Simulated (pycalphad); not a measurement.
An equivalent pycalphad script:

```python
from pycalphad import Database, equilibrium, calculate, variables as v
import numpy as np
db = Database('COST507.tdb')
comps = ['LI', 'AL', 'VA']
phases = ['AL2LI3', 'AL4LI9', 'ALLI', 'BCC_A2', 'FCC_A1', 'LIQUID']
eq = equilibrium(db, comps, phases, {v.X('AL'): 0.0081, v.T: np.arange(600, 299, -10), v.P: 101325, v.N: 1}, output=['HM', 'SM'])
```

All values are pycalphad results on the COST 507 light-alloy database (1999) (1 atm), not direct measurements. The database dates from 1999; later assessments differ in places, in temperatures and in the compounds included. Amounts are mole fractions of atoms.

Results at three of the temperatures:

```
T = 470.00 K, P = 101325 Pa, N = 1 mol of atoms
G = -15254 J/mol, H = 7469 J/mol, S = 48.35 J/(mol K)  (SER reference)
chemical potentials (J/mol): Li -14930, Al -54988
phase             fraction      x(Li)      x(Al)
LIQUID              1.0000     0.9919     0.0081
```

```
T = 410.00 K, P = 101325 Pa, N = 1 mol of atoms
G = -12739 J/mol, H = 2575 J/mol, S = 37.35 J/(mol K)  (SER reference)
chemical potentials (J/mol): Li -12423, Al -51429
phase             fraction      x(Li)      x(Al)
BCC_A2              0.9749     0.9996    0.00039
AL4LI9              0.0251     0.6923     0.3077
```

```
T = 350.00 K, P = 101325 Pa, N = 1 mol of atoms
G = -10625 J/mol, H = 946 J/mol, S = 33.06 J/(mol K)  (SER reference)
chemical potentials (J/mol): Li -10300, Al -50389
phase             fraction      x(Li)      x(Al)
BCC_A2              0.9739     0.9999   7.66e-05
AL4LI9              0.0261     0.6923     0.3077
```

Changes of the phase set, refined by bisection:

| T (°C) | phases above | phases below |
|---|---|---|
| 176.3 | liquid | bcc + liquid |
| 174.7 | bcc + liquid | AL4LI9 + bcc |

Database names, with the compositions (at.%) that they take in these runs: AL4LI9: Li 69 Al 31. BCC_A2 is bcc.
